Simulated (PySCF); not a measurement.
Gas-phase reaction: TaOCl3 + 2 Cl + 2 F ⇌ TaCl5 + F2O

Method: PySCF energies (xtb for GFN2) plus ideal-gas RRHO corrections (1 bar). † marks an energy on the PBE0/def2-TZVP geometry and frequencies; other levels use their own. MP2 and CCSD(T) freeze the core. Open shells (unrestricted): Cl (multiplicity 2, electronic degeneracy 6), F (multiplicity 2, electronic degeneracy 6); the rest are closed-shell singlets. GFN2 has no spin-polarisation term. Spin-orbit splitting is ignored; it lowers the true energy and changes the entropy of Cl, F. Ta: scalar-relativistic def2 core potential, no spin-orbit coupling. MP2 isn't extrapolated to the basis-set limit; its ΔH°(298 K) is -260.1 kJ in def2-SVP and -353.1 kJ in def2-TZVPP. CCSD(T) isn't extrapolated to the basis-set limit. The harmonic model lacks anharmonicity and excited electronic states, which grow with temperature; levels with a mode under 35 cm⁻¹ are left out. Soft modes under 120 cm⁻¹ make the harmonic entropy rough for TaOCl3, TaCl5.

| level | ΔE electronic, kJ | ΔH°(298 K), kJ | ΔS°(298 K), J/K | ΔG°(800 K), kJ |
|---|---|---|---|---|
| CCSD(T)/def2-SVP† | -265 | -259 | -367 | 37 |
| GFN2-xTB | -651 | -647 | -359 | -357 |
| HF/def2-TZVP† | 112 | 117 | -367 | 414 |
| M06-2X/def2-TZVP† | -372 | -366 | -367 | -70 |
| MP2/def2-SVP† | -266 | -260 | -367 | 36 |
| PBE/def2-TZVP† | -493 | -487 | -367 | -191 |
| PBE0/def2-TZVP | -390 | -384 | -367 | -88 |
ΔH° is lowest at GFN2-xTB and highest at HF/def2-TZVP†. No reference value is set beside these.
